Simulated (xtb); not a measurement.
Harmonic IR lines of one isomer of C$_{5}$H$_{4}$, unscaled. Calculation: GFN2-xTB (xtb).

```json
[
 {"wavenumber (cm⁻¹)": "484", "relative intensity": "5.1"},
 {"wavenumber (cm⁻¹)": "633", "relative intensity": "100"},
 {"wavenumber (cm⁻¹)": "646", "relative intensity": "41"},
 {"wavenumber (cm⁻¹)": "674", "relative intensity": "56"},
 {"wavenumber (cm⁻¹)": "920", "relative intensity": "4.4"},
 {"wavenumber (cm⁻¹)": "1029", "relative intensity": "5.6"},
 {"wavenumber (cm⁻¹)": "1271", "relative intensity": "3.8"},
 {"wavenumber (cm⁻¹)": "1406", "relative intensity": "9.0"},
 {"wavenumber (cm⁻¹)": "2291", "relative intensity": "53"},
 {"wavenumber (cm⁻¹)": "2302", "relative intensity": "15"},
 {"wavenumber (cm⁻¹)": "2918", "relative intensity": "45"},
 {"wavenumber (cm⁻¹)": "2933", "relative intensity": "57"},
 {"wavenumber (cm⁻¹)": "3400", "relative intensity": "14"}
]
```

**Question.** Say which structure gives these lines.
A) `C#CCC#C`
B) `C#CC1=CC1`
C) `C#CC#CC`
D) `C#CC=C=C`

**Answer.** A, `C#CCC#C`
